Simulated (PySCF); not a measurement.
Gas-phase reaction: SiF4.NH3 + 3 H2SiNH → 4 NH2 + 4 SiHF

Computed with PySCF and rigid-rotor harmonic-oscillator thermochemistry at 1 bar. † marks an energy on the PBE0/def2-TZVP geometry and frequencies; other levels use their own. 6-31G* has spherical d functions here. Open shells (unrestricted): NH2 (multiplicity 2); the rest are closed-shell singlets. B3LYP is the form with VWN-RPA correlation. Adducts (SiF4.NH3) have no counterpoise correction, and HF, PBE, BLYP, B3LYP and PBE0 lack dispersion. SiF4.NH3, H2SiNH, SiHF: computed as isolated molecules; such fragments, hydroxides, amides, oligomers or adducts are transient or little studied in the gas. The harmonic model lacks anharmonicity and excited electronic states, which grow with temperature; levels with a mode under 35 cm⁻¹ are left out. Internal rotation in SiF4.NH3 is treated as a harmonic vibration of one conformer, which makes the entropy rough.

ΔH° and ΔS° at 298 K: B3LYP/6-31G* 1215 kJ, 657 J/K; B3LYP/def2-TZVP† 1214 kJ, 658 J/K; BLYP/def2-TZVP† 1194 kJ, 658 J/K.

Task: With the heat capacities included, give log10 K (1 bar) at 800, 1200, 1400, 2000, 2500 K from B3LYP/6-31G*, B3LYP/def2-TZVP†, BLYP/def2-TZVP†.

Result: 
```csv
T (K),B3LYP/6-31G*,B3LYP/def2-TZVP†,BLYP/def2-TZVP†
800,-45.2,-45.1,-43.8
1200,-19.2,-19.1,-18.3
1400,-11.9,-11.8,-11.1
2000,1.0,1.1,1.6
2500,6.9,6.9,7.3
```
